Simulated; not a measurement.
System: MoF2, charge 0, multiplicity 5. The spin state was set by rule; other spins were not relaxed. 
Structure (B3LYP-D3(BJ)/def2-TZVP minimum search):
```
Mo
F 1 1.8819
F 1 1.8819 2 135.42
```
Charge 0, spin multiplicity 5.

Quantity: atomisation energy (electronic, to ground-state atoms), in kJ/mol. Correlated levels leave the core frozen unless marked. Open shells are spin-unrestricted. No spin-orbit coupling. Frozen are the shells of the preceding noble gas and the d and f shells that filled before the atom's block. In def2 rows, elements after Kr have scalar-relativistic effective core potentials. STO-3G rows are all-electron and non-relativistic. The coupled-cluster limit lacks core correlation, which all-electron functionals hold. Basis-set limits of correlation are two-point, X^-3; Hartree-Fock from the larger set. The bracket is a focal-point correction in the basis named.

```json
[
 {"level": "HF/STO-3G", "program": "unnamed code", "atomisation energy (kJ/mol)": "585.0"},
 {"level": "HF/def2-TZVPPD", "program": "unnamed code", "atomisation energy (kJ/mol)": "587.8"},
 {"level": "PBE-D3(BJ)/def2-TZVPD", "program": "unnamed code + dftd3", "atomisation energy (kJ/mol)": "1037.2"},
 {"level": "PBE-D4/def2-TZVPD", "program": "unnamed code + dftd4", "atomisation energy (kJ/mol)": "1038.0"},
 {"level": "BLYP-D4/def2-TZVPD", "program": "unnamed code + dftd4", "atomisation energy (kJ/mol)": "1051.1"},
 {"level": "BLYP/def2-TZVPD", "program": "unnamed code", "atomisation energy (kJ/mol)": "1042.8"},
 {"level": "r2SCAN0-D4/def2-TZVPD", "program": "unnamed code + dftd4", "atomisation energy (kJ/mol)": "907.8"},
 {"level": "HSE06-D4/def2-TZVPD", "program": "unnamed code + dftd4", "atomisation energy (kJ/mol)": "950.7"},
 {"level": "CAM-B3LYP-D3(BJ)/def2-TZVPD", "program": "unnamed code + dftd3", "atomisation energy (kJ/mol)": "1018.3"},
 {"level": "B2GP-PLYP-D3(BJ)/def2-TZVPD", "program": "unnamed code + dftd3", "atomisation energy (kJ/mol)": "982.7"},
 {"level": "SCS-MP2/def2-TZVPP", "program": "unnamed code", "atomisation energy (kJ/mol)": "1010.3"},
 {"level": "CCSD/def2-TZVPPD", "program": "unnamed code", "atomisation energy (kJ/mol)": "914.5"},
 {"level": "CCSD(T)/def2-TZVPPD", "program": "unnamed code", "atomisation energy (kJ/mol)": "950.4"},
 {"level": "RI-MP2/CBS(def2-TZVPP,def2-QZVPP)+[CCSD(T)-MP2]/def2-SVP", "program": "unnamed code", "atomisation energy (kJ/mol)": "988.8"},
 {"level": "RI-MP2/CBS(def2-TZVPPD,def2-QZVPPD)+[CCSD(T)-MP2]/def2-TZVPPD", "program": "unnamed code", "atomisation energy (kJ/mol)": "979.3"}
]
```
